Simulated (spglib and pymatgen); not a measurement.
Total pair distribution g(r) of the ideal crystal, all pairs weighted alike, broadened by a Gaussian of σ = 0.08 Å:

```
r (Å) | g(r)
      2.4 |  0.00
      2.5 |  0.03
      2.6 | ##### 0.50
      2.7 | #################### 2.10
      2.8 | ######################### 2.60
      2.9 | ######################## 2.54
      3.0 | ############################## 3.15
      3.1 | ################### 2.02
      3.2 | ######################## 2.56
      3.3 | ########################## 2.72
      3.4 | ######### 0.90
      3.5 | # 0.07
      3.6 |  0.00
      3.7 | # 0.08
      3.8 | ######## 0.84
      3.9 | ################# 1.80
      4.0 | ######## 0.81
      4.1 | # 0.10
      4.2 | ## 0.18
      4.3 | #### 0.40
      4.4 | #### 0.38
      4.5 | ## 0.22
      4.6 | ####### 0.74
      4.7 | ################### 2.04
      4.8 | ##################### 2.18
      4.9 | ############ 1.29
      5.0 | ##### 0.55
      5.1 | ##### 0.55
      5.2 | ###### 0.66
      5.3 | ######## 0.82
      5.4 | ########### 1.20
      5.5 | ############### 1.52
      5.6 | ########### 1.18
      5.7 | ##### 0.57
      5.8 | ######### 0.92
      5.9 | ############# 1.35
      6.0 | ############ 1.29
```

Question: Pick the candidate that matches the pair distribution.
A) GdIn5Rh, P4/mmm (No. 123), a = b = 4.6459 Å, c = 7.4723 Å, α = β = γ = 90.00°
B) ErInRh, P-62m (No. 189), a = b = 7.4238 Å, c = 3.8994 Å, α = β = 90.00°, γ = 120.00°
C) SmIn5Rh, P4/mmm (No. 123), a = b = 4.6532 Å, c = 7.5138 Å, α = β = γ = 90.00°
D) PrIn5Rh, P4/mmm (No. 123), a = b = 4.6821 Å, c = 7.5911 Å, α = β = γ = 90.00°

Answer: B, ErInRh, P-62m (No. 189), a = b = 7.4238 Å, c = 3.8994 Å, α = β = 90.00°, γ = 120.00°

Other candidates: PrIn5Rh, DFT-relaxed, Materials Project mp-1025283; GdIn5Rh, DFT-relaxed, Materials Project mp-1206181; SmIn5Rh, DFT-relaxed, Materials Project mp-1206468.

The structure is the DFT-relaxed one (GGA, GGA+U or r2SCAN) of Materials Project entry mp-3141. Analysis: spglib and pymatgen, 0.01 Å.
